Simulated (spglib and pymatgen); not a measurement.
Space group P6₃ (No. 173); a = b = 12.6313 Å, c = 5.6335 Å, α = β = 90.00°, γ = 120.00°

```csv
atom,site,symmetry,x,y,z
K,6c,1,0.3379,0.0040,0.1768
Ti,2a,3..,0.0000,0.0000,0.0121
Ti,2b,3..,0.3333,0.6667,0.3556
Ti,2b,3..,0.6667,0.3333,0.4077
Cl,6c,1,0.3039,0.4838,0.1324
Cl,6c,1,0.6399,0.1609,0.1305
Cl,6c,1,0.1808,0.1447,0.2621
```

Question: Which tensor components does the point group allow?

Answer: 
- Point group: 6
- Centre of inversion: no
- Chiral (Sohncke) group: yes
- Spontaneous polarisation: allowed, components z
- Dielectric tensor: 2 independent; non-zero ε11, ε22, ε33
- Piezoelectric tensor: 4 independent; non-zero d14, d15, d24, d25, d31, d32, d33
- Elastic tensor: 5 independent; non-zero C11, C12, C13, C22, C23, C33, C44, C55, C66

(Cartesian frame: a along x, b in the xy plane; Voigt indices.)

Structure: Materials Project mp-568270, relaxed with DFT. By spglib and pymatgen, symprec 0.01 Å.
